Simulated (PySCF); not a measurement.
Gas-phase reaction: 4 H + 2 SnF2 ⇌ SnH3F + SnHF3

Method: PySCF energies plus ideal-gas RRHO corrections (1 bar). † marks an energy on the PBE0/def2-TZVP geometry and frequencies. CCSD(T) freezes the core. Open shells (unrestricted): H (multiplicity 2); the rest are closed-shell singlets. Sn: scalar-relativistic def2 core potential, no spin-orbit coupling. SnH3F, SnHF3: computed as isolated molecules; such fragments, hydroxides, amides, oligomers or adducts are transient or little studied in the gas. CCSD(T) isn't extrapolated to the basis-set limit.

BLYP/def2-TZVP† gives ΔH°(298 K) = -680 kJ.

**Question.** What do CCSD(T)/def2-SVP†, PBE0/def2-QZVP†, CCSD(T)/def2-TZVPP† give?

**Answer.** CCSD(T)/def2-SVP†: -758 kJ; PBE0/def2-QZVP†: -737 kJ; CCSD(T)/def2-TZVPP†: -783 kJ. For scale, ΔH°(298 K) is -680 kJ at this level, -766 kJ at ωB97M-V/def2-TZVP†, and runs from -833 to -588 kJ over the 18 levels computed.
